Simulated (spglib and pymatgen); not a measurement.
Simulated powder pattern, Cu Kα1, λ = 1.54056 Å (kinematic, ideal powder, no thermal factors, no anomalous dispersion; the 14 strongest lines at most, above 1 %, up to 2θ = 90°):

| 2θ (°) | I/Imax (%) |
|---|---|
| 11.56 | 32 |
| 23.24 | 25 |
| 26.62 | 47 |
| 29.89 | 100 |
| 37.57 | 9.1 |
| 40.64 | 37 |
| 44.84 | 34 |
| 47.34 | 15 |
| 51.10 | 20 |
| 54.82 | 17 |
| 62.10 | 10 |
| 67.39 | 13 |
| 73.43 | 15 |
| 79.80 | 10 |

### Question
Which structure gives this pattern?
(A) RbLaS2, R-3m, hexagonal axes (No. 166), a = b = 4.3135 Å, c = 22.9771 Å, α = β = 90.00°, γ = 120.00°
(B) RbHoS2, R-3m, hexagonal axes (No. 166), a = b = 4.0396 Å, c = 22.9448 Å, α = β = 90.00°, γ = 120.00°
(C) HoSF, P4/nmm, origin choice 1 (No. 129), a = b = 3.7438 Å, c = 6.7873 Å, α = β = γ = 90.00°
(D) RbCu3S2, C2/m (No. 12), a = 14.5901 Å, b = 3.8856 Å, c = 8.4561 Å, α = γ = 90.00°, β = 111.76°

### Answer
B, RbHoS2, R-3m, hexagonal axes (No. 166), a = b = 4.0396 Å, c = 22.9448 Å, α = β = 90.00°, γ = 120.00°

Other candidates: RbCu3S2, DFT-relaxed, Materials Project mp-10985; HoSF, DFT-relaxed, Materials Project mp-10931; RbLaS2, DFT-relaxed, Materials Project mp-9361.

Coordinates from mp-9366 of the Materials Project (computed, not measured). By spglib and pymatgen, symprec 0.01 Å.
